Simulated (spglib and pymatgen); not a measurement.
Space group P2₁/c (No. 14); a = 5.833 Å, b = 5.891 Å, c = 10.093 Å, α = 90.00°, β = 124.87°, γ = 90.00°

```json
[
 {"atom": "Sr", "site": "4e", "symmetry": "1", "x": "0.2406", "y": "0.5364", "z": "0.2492"},
 {"atom": "Tb", "site": "2d", "symmetry": "-1", "x": "0.5000", "y": "0.0000", "z": "0.5000"},
 {"atom": "Ir", "site": "2a", "symmetry": "-1", "x": "0.0000", "y": "0.0000", "z": "0.0000"},
 {"atom": "O", "site": "4e", "symmetry": "1", "x": "0.2322", "y": "0.3003", "z": "0.4618"},
 {"atom": "O", "site": "4e", "symmetry": "1", "x": "0.8438", "y": "0.2714", "z": "0.0403"},
 {"atom": "O", "site": "4e", "symmetry": "1", "x": "0.6921", "y": "0.4814", "z": "0.2658"}
]
```

Problem. Do the factor-group analysis of the Γ-point phonons.

Solution. Point group 2/m, 20 atoms in the primitive cell, 60 modes. Γ = 12Ag + 12Bg + 18Au + 18Bu. Acoustic: Au + 2Bu. IR active: 17Au + 16Bu. Raman active: 12Ag + 12Bg. Silent: none. (Labels as in phonopy's character tables, standard setting.)

Problem. Can this crystal be polar, piezoelectric or chiral, and how many independent tensor components has it?

Solution. 
| Property | Result |
|---|---|
| Point group | 2/m |
| Centre of inversion | yes |
| Chiral (Sohncke) group | no |
| Spontaneous polarisation | forbidden |
| Dielectric tensor | 4 independent; non-zero ε11, ε22, ε33, ε13 |
| Piezoelectric tensor | all zero |
| Elastic tensor | 13 independent; non-zero C11, C12, C13, C15, C22, C23, C25, C33, C35, C44, C46, C55, C66 |

(Cartesian frame: b along y, a along x; Voigt indices.)

Coordinates from mp-6362 of the Materials Project (computed, not measured). Analysis: spglib and pymatgen, 0.01 Å.
